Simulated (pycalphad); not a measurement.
Freezing of Al-Zn-Sn alloys with rising Zn

Source of the numbers: pycalphad with the COST 507 light-alloy database (1999); pressure 1 atm. The data set is of 1999 and partly superseded. Phase fractions are per mole of atoms.

Scheil-Gulliver runs (no diffusion in the solid, steps of 2 K) beside full equilibrium.

| alloy | liquidus (K) | Scheil, half solid (K) | Scheil, 80 % solid (K) | Scheil, invariant end (K) | liquid left at that end | equilibrium solidus (K) |
|---|---|---|---|---|---|---|
| Al-13.58Zn-9.5Sn (wt.%) | 895 | 874 | 832 | 471 | 0.03 | 471 |
| Al-17.63Zn-9.255Sn (wt.%) | 888 | 864 | 816 | 471 | 0.03 | 471 |
| Al-25.14Zn-8.8Sn (wt.%) | 874 | 845 | 780 | 471 | 0.03 | 471 |
